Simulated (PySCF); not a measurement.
Gas-phase reaction: GaF + GaH3 → 2 GaH + HF

Computed with PySCF and rigid-rotor harmonic-oscillator thermochemistry at 1 bar. † marks an energy on the PBE0/def2-TZVP geometry and frequencies; other levels use their own. 6-31G* has spherical d functions here. All species are closed-shell singlets. B3LYP is the form with VWN-RPA correlation. Ga: all electrons, no relativistic terms. GaH3, GaH: computed as isolated molecules; such fragments, hydroxides, amides, oligomers or adducts are transient or little studied in the gas. The harmonic model lacks anharmonicity and excited electronic states, which grow with temperature; levels with a mode under 35 cm⁻¹ are left out.

ΔH° and ΔS° at 298 K: B3LYP/6-31G* 274 kJ, 127 J/K; HF/def2-TZVP† 237 kJ, 127 J/K; PBE0/def2-QZVP† 254 kJ, 127 J/K; PBE0/def2-TZVP 257 kJ, 127 J/K.

With the heat capacities included, give log10 K (1 bar) at 600, 800, 1000, 1600, 1800 K from B3LYP/6-31G*, HF/def2-TZVP†, PBE0/def2-QZVP†, PBE0/def2-TZVP.


```json
[
 {"T (K)": "600", "B3LYP/6-31G*": "-17.1", "HF/def2-TZVP†": "-14.0", "PBE0/def2-QZVP†": "-15.4", "PBE0/def2-TZVP": "-15.7"},
 {"T (K)": "800", "B3LYP/6-31G*": "-11.1", "HF/def2-TZVP†": "-8.8", "PBE0/def2-QZVP†": "-9.9", "PBE0/def2-TZVP": "-10.1"},
 {"T (K)": "1000", "B3LYP/6-31G*": "-7.5", "HF/def2-TZVP†": "-5.7", "PBE0/def2-QZVP†": "-6.5", "PBE0/def2-TZVP": "-6.7"},
 {"T (K)": "1600", "B3LYP/6-31G*": "-2.2", "HF/def2-TZVP†": "-1.1", "PBE0/def2-QZVP†": "-1.6", "PBE0/def2-TZVP": "-1.7"},
 {"T (K)": "1800", "B3LYP/6-31G*": "-1.3", "HF/def2-TZVP†": "-0.2", "PBE0/def2-QZVP†": "-0.7", "PBE0/def2-TZVP": "-0.8"}
]
```
